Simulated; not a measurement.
A self-consistent single point of TiAl (P1, 2 atoms in the cell) with the unnamed code.

Level of theory: revPBE, PAW files made with PBE (plane waves; the unnamed code).

```
CELL_PARAMETERS angstrom
      2.81075     0.00000     0.00000
      0.00000     2.81075     0.00000
      0.00000     0.00000     4.06642
ATOMIC_POSITIONS crystal
  Ti 0.49752 0.49329 0.50360
  Al 0.00248 0.00671 0.99640
```

Reference input (self-consistent single point, DFT, PBE, plane waves, PAW files): kpoints.mp_grid.grid = 8 8 6; kpoints.mp_grid.shift = 0.5 0.5 0.5; hamiltonian.xc = pbe; hamiltonian.pseudopotentials = {kind: paw} (an earlier, softer set of the program's PAW files); scf.occupations.method = cold; scf.occupations.width = 0.2 eV. This run's input differs from it in these lines:

Input for the unnamed code:
```diff
@@ -14,3 +14,3 @@
 hamiltonian:
-  xc: pbe
+  xc: revpbe
   pseudopotentials:
```

Output, abridged:

```
SCF iter   1: F=—  HF=-3043.408380 eV  |F-HF|=—  |Δ(HF+E_count)|=         —  Δρ=4.35e-2  dr2=5.95e-1  ethr=3.10e-3  ⟨swp⟩=4.8  Hψ=11599  notcnv=0
all-band conjugate gradients solve this SCF's bands
preconditioner: auto → none
SCF iter   2: F=—  HF=-3043.282707 eV  |F-HF|=—  |Δ(HF+E_count)|=   1.26e-1  S|Δr|=    0.00e0  Δρ=2.37e-2  dr2=2.17e-1  ethr=3.10e-3  ⟨swp⟩=2.0  Hψ=4620  notcnv=0  defer=12
   [... lines left out ...]
SCF iter   6: F=—  HF=-3043.199149 eV  |F-HF|=—  |Δ(HF+E_count)|=   2.70e-5  S|Δr|=    0.00e0  Δρ=6.39e-5  dr2=8.40e-7  ethr=7.11e-7  ⟨swp⟩=2.1  Hψ=2910  notcnv=0  defer=12
SCF iter   7: F=—  HF=-3043.199106 eV  |F-HF|=—  |Δ(HF+E_count)|=   4.31e-5  S|Δr|=    0.00e0  Δρ=1.39e-5  dr2=4.71e-8  ethr=6.67e-10  ⟨swp⟩=5.2  Hψ=10344  notcnv=0
SCF iter   8: F=-3043.199106 eV  HF=-3043.199106 eV  |F-HF|=2.41e-10  |Δ(HF+E_count)|=   3.32e-8  S|Δr|=    0.00e0  Δρ=1.75e-6  dr2=5.03e-10  ethr=3.14e-10  ⟨swp⟩=2.0  Hψ=7770  notcnv=0
SCF 1 converged in 8 iterations: F = -3043.199106 eV  dr2 = 5.03e-10
Stability not checked (fill_not_monotonic)
Free energy (F): -3043.199106 eV
Internal energy: -3043.204204 eV  (E = F + TS)
E sigma→0 (E₀):  -3043.200805 eV
Entropy (-TS):   0.005097 eV (2.549 meV/atom)
Fermi energy:    11.182885 eV
--- Forces (eV/Å), atoms counted from 1 ---
  atom   1  Ti     0.06421619     0.17328586    -0.17945941
  atom   2  Al    -0.06421602    -0.17328564     0.17945483
--- Stress (GPa, compression-positive) ---
        3.079006       0.018693      -0.035005
        0.018693       3.058550      -0.094444
       -0.035005      -0.094444       3.778197
  P = ⅓ Tr σ = 3.3053 GPa (33.053 kbar)
  The stress holds the Pulay correction. Without it, at fixed plane waves, as pw.x and ABINIT print it: P = 3.2480 GPa
```

The run converged in 8 iterations. Against the reference run the pressure goes from 1.26 to 3.31 GPa and the largest force hardly changes (0.251 to 0.258 eV/Å).

The starting cell comes from a database of computed structures (which also holds hypothetical and non-ambient phases and stackings), without a prior relaxation at this level. Its atoms were displaced at random from the sites of space group no. 123. Spin polarisation is off. With a pressure of about 3 GPa the cell is away from its equilibrium volume at this level. The unnamed code's pressure includes its estimate of the finite-basis (Pulay) stress.
